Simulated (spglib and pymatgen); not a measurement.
## CdS$_{2}$ in Pa-3

Space group Pa-3 (No. 205); a = 6.3534 Å, b = 6.3534 Å, c = 6.3534 Å, α = 90.00°, β = 90.00°, γ = 90.00°

```
atom  site  symmetry       x       y       z
----  ----  --------  ------  ------  ------
Cd      4a      .-3.  0.0000  0.0000  0.0000
S       8c       .3.  0.4058  0.4058  0.4058
```

### Question
Describe the stacking of atomic layers parallel to (111) and the surface mesh of an ideal cut.

### Answer
Surface mesh 8.985 Å × 8.985 Å, angle 120.0°, area 69.92 Å². The stacking repeats (up to a lateral shift) every 3.668 Å. Layers (atoms within 0.1 Å grouped), per mesh:

```tsv
layer	height (Å)	atoms	gap to next (Å)
1	0.00	S	0.69
2	0.69	S3	0.69
3	1.38	S3	0.69
4	2.07	S	0.80
5	2.87	Cd4	0.80
```

Structure: Materials Project mp-1095440, relaxed with DFT. (spglib and pymatgen; tolerance 0.01 Å.)
